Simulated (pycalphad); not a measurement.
All values are pycalphad results on the COST 507 light-alloy database (1999) (1 atm), not direct measurements. These are 1990s assessments: newer ones move some temperatures and phases.

Molar enthalpy of Al-4.747Sn (wt.%) in equilibrium (SER reference):

| T (°C) | H (kJ/mol) | phases |
|---|---|---|
| 827 | 34.32 | liquid |
| 777 | 32.74 | liquid |
| 727 | 31.15 | liquid |
| 702 | 30.36 | liquid |
| 677 | 29.57 | liquid |
| 627 | 18.88 | fcc + liquid |
| 577 | 15.76 | fcc + liquid |
| 527 | 14.07 | fcc + liquid |
| 477 | 12.50 | fcc + liquid |
| 427 | 10.98 | fcc + liquid |
| 377 | 9.50 | fcc + liquid |
| 327 | 8.06 | fcc + liquid |
| 277 | 6.66 | fcc + liquid |
| 227 | 5.21 | fcc + bct (Sn) |
| 202 | 4.53 | fcc + bct (Sn) |
| 177 | 3.87 | fcc + bct (Sn) |
| 127 | 2.56 | fcc + bct (Sn) |
| 77 | 1.28 | fcc + bct (Sn) |

Cooling from 677 °C to 227 °C, across the freezing range, releases 24.4 kJ/mol, or 870 J/g. The slope is 32 J/(mol K) in the liquid and 27 J/(mol K) just below the solidus, where it includes any heat of precipitation. Liquidus 653 °C, solidus 229 °C. Changes were sought between steps of 25 K, so a narrower field can be missed.
